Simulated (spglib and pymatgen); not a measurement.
Space group Fddd, origin choice 1 (No. 70); a = 6.020 Å, b = 13.990 Å, c = 24.490 Å, α = 90.00°, β = 90.00°, γ = 90.00°

```tsv
atom	site	symmetry	x	y	z
Rb	16g	..2	0.0000	0.0000	0.3223
V	8b	222	0.5000	0.5000	0.5000
V	8a	222	0.0000	0.0000	0.0000
Se	32h	1	0.2518	0.0984	0.0530
```

**Question.** Which reflections appear in the electron diffraction pattern down [112]?

**Answer.** one of each Friedel pair, out to 0.41 1/Å (kinematic intensities, thin crystal, no double diffraction; above 0.5 % of the strongest):

```json
[
 {"hkl": "1 1 -1", "g (1/Å)": "0.185", "d (Å)": "5.394", "I (%)": "1.8"},
 {"hkl": "1 -3 1", "g (1/Å)": "0.274", "d (Å)": "3.646", "I (%)": "51"},
 {"hkl": "2 -2 0", "g (1/Å)": "0.362", "d (Å)": "2.765", "I (%)": "100"},
 {"hkl": "1 5 -3", "g (1/Å)": "0.413", "d (Å)": "2.423", "I (%)": "24"}
]
```

The structure is the DFT-relaxed one (GGA, GGA+U or r2SCAN) of Materials Project entry mp-12024. Worked out with spglib and pymatgen to 0.01 Å.
